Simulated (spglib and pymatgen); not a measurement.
Space group Pm-3m (No. 221); a = b = c = 4.603 Å, α = β = γ = 90.00°

| atom | site | symmetry | x | y | z |
|---|---|---|---|---|---|
| Lu | 3c | 4/mm.m | 0.0000 | 0.5000 | 0.5000 |
| Al | 1a | m-3m | 0.0000 | 0.0000 | 0.0000 |
| N | 1b | m-3m | 0.5000 | 0.5000 | 0.5000 |

Q: List the spots of the zero-order Laue zone for the beam along [100].

A: one of each Friedel pair, out to 0.65 1/Å (kinematic intensities, thin crystal, no double diffraction; above 0.5 % of the strongest):

| hkl | g (1/Å) | d (Å) | I (%) |
|---|---|---|---|
| 010 | 0.217 | 4.603 | 12 |
| 001 | 0.217 | 4.603 | 12 |
| 011 | 0.307 | 3.255 | 2.0 |
| 0 1 -1 | 0.307 | 3.255 | 2.0 |
| 020 | 0.434 | 2.302 | 100 |
| 002 | 0.434 | 2.302 | 100 |
| 021 | 0.486 | 2.059 | 5.4 |
| 0 2 -1 | 0.486 | 2.059 | 5.4 |
| 012 | 0.486 | 2.059 | 5.4 |
| 0 1 -2 | 0.486 | 2.059 | 5.4 |
| 022 | 0.614 | 1.627 | 55 |
| 0 2 -2 | 0.614 | 1.627 | 55 |
| 030 | 0.652 | 1.534 | 3.5 |
| 003 | 0.652 | 1.534 | 3.5 |

The structure is the DFT-relaxed one (GGA, GGA+U or r2SCAN) of Materials Project entry mp-1017627. By spglib and pymatgen, symprec 0.01 Å.
